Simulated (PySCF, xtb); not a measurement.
AlF, SMILES [F][Al] (connectivity only; charge and spin as stated), neutral, multiplicity 1.

GFN2-xTB in xtb at its own geometry gives an orbital gap of 2.83 eV and a dipole moment of 1.77 D.

Coordinates come from a PBE0-D3(BJ)/def2-TZVPD optimisation.

**Question.** What does M06-2X/def2-TZVPD (PySCF) give? (The exact figures need the calculation; the answer reports its results.)

**Answer.** gap 7.50 eV (levels -8.11 and -0.61 eV), dipole 1.63 D.
